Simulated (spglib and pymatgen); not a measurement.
## ScZn3 structure problem

Space group Fm-3m (No. 225); a = 6.3128 Å, b = 6.3128 Å, c = 6.3128 Å, α = 90.00°, β = 90.00°, γ = 90.00°

```csv
atom,site,symmetry,x,y,z
Sc,4a,m-3m,0.0000,0.0000,0.0000
Zn,8c,-43m,0.2500,0.2500,0.2500
Zn,4b,m-3m,0.5000,0.5000,0.5000
```

Problem. Compute the powder pattern for neutron radiation (λ = 1.5401 Å).

Solution. Simulated powder pattern, neutron, λ = 1.5401 Å (kinematic, ideal powder, no thermal factors, coherent scattering alone; the 30 strongest lines at most, above 1 %, up to 2θ = 90°):

| 2θ (°) | d (Å) | I/Imax (%) | hkl |
|---|---|---|---|
| 24.39 | 3.645 | 8.7 | (111) |
| 28.24 | 3.156 | 4.9 | (200) |
| 40.37 | 2.232 | 100 | (220) |
| 47.73 | 1.903 | 7.6 | (311) |
| 49.99 | 1.822 | 2.3 | (222) |
| 58.41 | 1.578 | 27 | (400) |
| 64.24 | 1.448 | 4.7 | (331) |
| 66.12 | 1.412 | 4.6 | (420) |
| 73.40 | 1.289 | 78 | (422) |
| 78.67 | 1.215 | 4.9 | (511)+(333) |
| 87.27 | 1.116 | 32 | (440) |

The structure is the DFT-relaxed one (GGA, GGA+U or r2SCAN) of Materials Project entry mp-973143. Worked out with spglib and pymatgen to 0.01 Å.
